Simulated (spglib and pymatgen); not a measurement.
SmScO3 in Pnma

```cif
data_O12Sc4Sm4
_chemical_formula_sum 'Sm4 Sc4 O12'
_space_group_name_H-M_alt 'Pnma'
_space_group_IT_number 62
_space_group_name_Hall '-P 2ac 2n'
_cell_length_a 5.78432
_cell_length_b 7.97599
_cell_length_c 5.52627
_cell_angle_alpha 90.000
_cell_angle_beta 90.000
_cell_angle_gamma 90.000
loop_
_atom_site_label
_atom_site_type_symbol
_atom_site_symmetry_multiplicity
_atom_site_Wyckoff_symbol
_atom_site_fract_x
_atom_site_fract_y
_atom_site_fract_z
_atom_site_occupancy
Sm1 Sm 4 c 0.44038 0.25000 0.48265 1
Sc1 Sc 4 b 0.00000 0.00000 0.50000 1
O1 O 4 c 0.04721 0.25000 0.61793 1
O2 O 8 d 0.19702 0.06182 0.19480 1
```

Do the factor-group analysis of the Γ-point phonons.

Point group mmm, 20 atoms in the primitive cell, 60 modes. Γ = 7Ag + 5B1g + 7B2g + 5B3g + 8Au + 10B1u + 8B2u + 10B3u. Acoustic: B1u + B2u + B3u. IR active: 9B1u + 7B2u + 9B3u. Raman active: 7Ag + 5B1g + 7B2g + 5B3g. Silent: 8Au. (Labels as in phonopy's character tables, standard setting.)

The structure is the DFT-relaxed one (GGA, GGA+U or r2SCAN) of Materials Project entry mp-31118. Analysis: spglib and pymatgen, 0.01 Å.
